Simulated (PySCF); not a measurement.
Gas-phase reaction: HPO₃ + PH₂ → P₂ + 3 OH

Computed with PySCF and rigid-rotor harmonic-oscillator thermochemistry at 1 bar. † marks an energy on the PBE0/def2-TZVP geometry and frequencies; other levels use their own. MP2 and CCSD(T) freeze the core. 6-31G* has spherical d functions here. Open shells (unrestricted): PH₂ (multiplicity 2), OH (multiplicity 2, electronic degeneracy 4); the rest are closed-shell singlets. Spin-orbit splitting is ignored; it lowers the true energy and changes the entropy of OH. B3LYP is the form with VWN-RPA correlation. HPO₃, PH₂: computed as isolated molecules; such fragments, hydroxides, amides, oligomers or adducts are transient or little studied in the gas. MP2 isn't extrapolated to the basis-set limit; its ΔH°(298 K) is 753.9 kJ in def2-SVP and 880.8 kJ in def2-TZVPP. CCSD(T) isn't extrapolated to the basis-set limit; its ΔH°(298 K) is 676.0 kJ in def2-SVP and 798.9 kJ in def2-TZVPP. The harmonic model lacks anharmonicity and excited electronic states, which grow with temperature; levels with a mode under 35 cm⁻¹ are left out. Internal rotation in HPO₃ is treated as a harmonic vibration of one conformer, which makes the entropy rough.

ΔH° and ΔS° at 298 K: B3LYP/6-31G* 763 kJ, 277 J/K; B3LYP/def2-TZVP† 811 kJ, 278 J/K; BLYP/def2-TZVP† 816 kJ, 278 J/K; CCSD(T)/def2-SVP† 676 kJ, 278 J/K; MP2/def2-TZVPP† 881 kJ, 278 J/K; PBE/def2-TZVP† 864 kJ, 278 J/K.

Problem. With the heat capacities included, give log10 K (1 bar) at 600, 800, 1000, 1800, 2000 K from B3LYP/6-31G*, B3LYP/def2-TZVP†, BLYP/def2-TZVP†, CCSD(T)/def2-SVP†, MP2/def2-TZVPP†, PBE/def2-TZVP†.

Solution. 
| T (K) | B3LYP/6-31G* | B3LYP/def2-TZVP† | BLYP/def2-TZVP† | CCSD(T)/def2-SVP† | MP2/def2-TZVPP† | PBE/def2-TZVP† |
|---|---|---|---|---|---|---|
| 600 | -51.8 | -55.9 | -56.4 | -44.2 | -62.0 | -60.6 |
| 800 | -35.1 | -38.2 | -38.5 | -29.4 | -42.7 | -41.7 |
| 1000 | -25.1 | -27.6 | -27.9 | -20.5 | -31.2 | -30.4 |
| 1800 | -7.5 | -8.8 | -9.0 | -4.9 | -10.9 | -10.4 |
| 2000 | -5.3 | -6.5 | -6.7 | -3.0 | -8.3 | -7.9 |
